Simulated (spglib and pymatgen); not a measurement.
NaLaMnWO6: monoclinic, a = 5.6394 Å, b = 5.7111 Å, c = 8.1067 Å, α = 90.00°, β = 90.17°, γ = 90.00°.

**Question.** Compute d for (-1 2 -1) and (2 -1 1) and their interplanar angle.

**Answer.** d(-1 2 -1) = 2.429 Å, d(2 -1 1) = 2.412 Å, angle between normals 144.9°; both lie in the zone [1 -1 -3].

**Question.** Compute d for (3 -1 2) and (123) and their interplanar angle.

**Answer.** d(3 -1 2) = 1.632 Å, d(123) = 1.852 Å, angle between normals 67.8°; both lie in the zone [-1 -1 1].

**Question.** Give the spacings of the planes (-1 -1 2) and (321) and the angle between them.

**Answer.** d(-1 -1 2) = 2.855 Å, d(321) = 1.541 Å, angle between normals 123.3°; both lie in the zone [-5 7 1].

The structure is the DFT-relaxed one (GGA, GGA+U or r2SCAN) of Materials Project entry mp-22748. (spglib and pymatgen; tolerance 0.01 Å.)
